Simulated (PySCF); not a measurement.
Gas-phase reaction: 2 MoO2Cl2 + 2 O = Mo2O6 + 2 Cl2

Computed with PySCF and rigid-rotor harmonic-oscillator thermochemistry at 1 bar. † marks an energy on the PBE0/def2-TZVP geometry and frequencies; other levels use their own. MP2 and CCSD(T) freeze the core. Open shells (unrestricted): O (multiplicity 3); the rest are closed-shell singlets. Spin-orbit splitting is ignored; it lowers the true energy and changes the entropy of O. B3LYP is the form with VWN-RPA correlation. Mo: scalar-relativistic def2 core potential, no spin-orbit coupling. MP2 isn't extrapolated to the basis-set limit. CCSD(T) isn't extrapolated to the basis-set limit. Warning, large T1 diagnostic: Mo2O6, MoO2Cl2 (CCSD(T)/def2-SVP†).

```tsv
level	ΔH°(298 K), kJ
B3LYP/def2-TZVP†	-380
CCSD(T)/def2-SVP†	-270
MP2/def2-SVP†	[?]
PBE/def2-TZVP†	-467
PBE0/def2-QZVP†	-385
PBE0/def2-TZVP	-372
r2SCAN/def2-TZVP†	[?]
LDA/def2-TZVP†	[?]
ωB97M-V/def2-TZVP†	[?]
ωB97X-V/def2-TZVP†	-396
```

### Question
Fill in the missing entries.

### Answer

- MP2/def2-SVP†, ΔH°(298 K), kJ: -286
- r2SCAN/def2-TZVP†, ΔH°(298 K), kJ: -382
- LDA/def2-TZVP†, ΔH°(298 K), kJ: -642
- ωB97M-V/def2-TZVP†, ΔH°(298 K), kJ: -398
